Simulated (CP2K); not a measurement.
Worked example: self-consistent single point of Si (R-3m, 2 atoms in the cell) in CP2K.

Method: PBEsol, GPW, DZVP-MOLOPT-SR-GTH basis, GTH-PBE potentials (GTH_POTENTIALS) in CP2K.

```xyz
2
Lattice="3.8288 0.0000 0.0000 1.9144 3.3158 0.0000 1.9144 1.1053 3.1262" Properties=species:S:1:pos:R:3 pbc="T T T"
Si     0.0408     0.0236     0.0167
Si     1.9144     1.1053     0.7815
```

Reference input (self-consistent single point, DFT PBEsol, GPW, DZVP-MOLOPT-SR-GTH basis, GTH-PBE potentials (GTH_POTENTIALS)): CUTOFF = 400 Ry; REL_CUTOFF = 50 Ry; SMEAR/METHOD = FERMI_DIRAC; ELECTRONIC_TEMPERATURE = 116.05 K; KPOINTS/SCHEME = MONKHORST-PACK 4 4 4; GAMMA_CENTERED = T; XC_FUNCTIONAL = PBE:PBESOL; Si/BASIS_SET = DZVP-MOLOPT-SR-GTH; Si/POTENTIAL = GTH-PBE-q4; METHOD = GPW; EPS_DEFAULT = 1e-10; NGRIDS = 4. This run's input differs from it in these lines:

```diff
@@ -40,3 +40,3 @@
     &KPOINTS
-      SCHEME MONKHORST-PACK 4 4 4
+      SCHEME MONKHORST-PACK 10 10 10
       GAMMA_CENTERED T
```

Output (repeated stretches shortened):

```
 SCF WAVEFUNCTION OPTIMIZATION

  Step     Update method      Time    Convergence         Total energy    Change
     1 NoMix/Diag. 0.30E+00      -     1.09332687        -7.9466771432 -7.95E+00
     2 Broy./Diag. 0.30E+00      -     0.00448967        -7.9201025772  2.66E-02
     3 Broy./Diag. 0.30E+00      -     0.01571192        -7.8177875055  1.02E-01
     4 Broy./Diag. 0.30E+00      -     0.00058570        -7.8482112882 -3.04E-02
     5 Broy./Diag. 0.30E+00      -     0.00127406        -7.8508893419 -2.68E-03
     6 Broy./Diag. 0.30E+00      -     0.00025306        -7.8537176619 -2.83E-03
     7 Broy./Diag. 0.30E+00      -     0.00016178        -7.8553444298 -1.63E-03
     8 Broy./Diag. 0.30E+00      -     0.00000184        -7.8555750958 -2.31E-04
     9 Broy./Diag. 0.30E+00      -     0.00000229        -7.8556373432 -6.22E-05
    10 Broy./Diag. 0.30E+00      -     0.00000003        -7.8556440362 -6.69E-06
  *** SCF run converged in    10 steps ***

  Overlap energy of the core charge distribution:               0.00000000001973
  Self energy of the core charge distribution:                -20.51598485628205
  Core Hamiltonian energy:                                      4.30976863898991
  Hartree energy:                                              10.74215660909021
  Exchange-correlation energy:                                 -2.39158442803654
  Electronic entropic energy:                                  -0.00000000000431
  Fermi energy:                                                 0.20744617476665

  Total energy:                                                -7.85564403622306
  Total energy (extrapolated to T->0):                         -7.85564403622090

   [... lines left out ...]

 STRESS| Analytical stress tensor [bar]
 STRESS|                        x                   y                   z
 STRESS|      x        3.41389845849E+04   1.54152142370E+04   1.09000028240E+04
 STRESS|      y        1.54152142370E+04   1.63387662978E+04   6.29290965554E+03
 STRESS|      z        1.09000028240E+04   6.29290965554E+03   1.18889445122E+04
 STRESS| 1/3 Trace                                             2.07888984650E+04
```

The run converged in 10 iterations. Against the reference run the free energy goes down by 101 meV/atom, the pressure goes from 2.77 to 2.08 GPa, the largest force goes from 0.784 to 0.758 eV/Å and the gap on the mesh goes from 0.374 to 0.337 eV.

The starting cell has typed, rounded lattice constants, without a prior relaxation at this level. Its lattice was rescaled by up to half a per cent. One atom was moved a little off its site on purpose. Values carry the incompleteness of an atom-centred basis. The potentials were made for another functional than the one used.
